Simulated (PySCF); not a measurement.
Gas-phase reaction: 3 CH4 + 2 C3H6 (propylene) → 3 C3H8

Method: PySCF energies plus ideal-gas RRHO corrections (1 bar). The comparison is the NASA 1993 polynomial table, which mixes measured and estimated data. † marks an energy on the PBE0/def2-TZVP geometry and frequencies. All species are closed-shell singlets.

PBE/def2-TZVP† gives ΔH°(298 K) = -129.4 kJ.

Q: What does ωB97X-V/def2-TZVP† give, and where does the table lie?

A: ωB97X-V/def2-TZVP†: -159.8 kJ. Table: -129.7 kJ.
